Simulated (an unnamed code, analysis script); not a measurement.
# Calculated records

```json
{"subject": "Free-standing triangular Os monolayer, spacing 2.74 Å: E(q) by the generalised Bloch theorem", "lattice_ang": [[2.74, 0.0, 0.0], [-1.37, 2.3729, 0.0], [0.0, 0.0, 14.0]], "atoms": [["Os", 0.0, 0.0, 0.5]], "method": "PBE, PAW set soft_1; spin spirals by the generalised Bloch theorem, no spin–orbit coupling (and 2 further levels or steps)", "program": "unnamed code and analysis script 1", "settings_of_one_run": "cutoff 420 eV, 24×24×1 k-mesh, Fermi-Dirac occupations, smearing width 0.1 eV, cone angle 90 °, wavevectors 8, starting moments 0.69 μB", "notes": "No spin model is given, since the moments change too much along the path. The cell was taken as built, with atoms unrelaxed. In doubt: the program’s search for lower states was switched off, so a lower magnetic state than those reached may exist.", "results": {"lowest_point_of_the_path": "q = (0.167, 0, 0), -4.05 meV a magnetic atom from q = 0", "highest_point": "46.4 meV a magnetic atom"}}
```

Measured cost of this study's runs, whether or not they are used above (unnamed code, Os, 1 atom, cutoff 420 eV), on shared hosts:

| run | level | k-mesh | hardware | runs | wall time |
| --- | --- | --- | --- | --- | --- |
| SCF | PBE, spin-polarised | 7×7×1 | 4 threads of Arm Neoverse V2 | 1 | 0.59 s |
| SCF, from a saved state | PBE, spin-polarised | 23×23×1 | 4 threads of Arm Neoverse V2 | 1 | 1.7 s |
| SCF, from a saved state | PBE, spin spiral | 24×24×1 | 1 thread of Arm Neoverse V2 | 8 | 24 s to 3.2 min each |

Each time is that of one step. Some steps read the files of earlier runs, which need not all be listed here.

[Logs and program files are shortened in this print: banners, set-up blocks, solver, clock and traceback lines can be left out without a mark of their own.]

[Logs are printed without paths, hosts, clocks, repeated set-up lines and the standing remarks that a program may print on its own settings, such as how far it seeks lower states.]

[Hosts, paths, dates, database ids (printed as entryN), source tags and the programs' standing remarks are cut or masked in the printed files.]
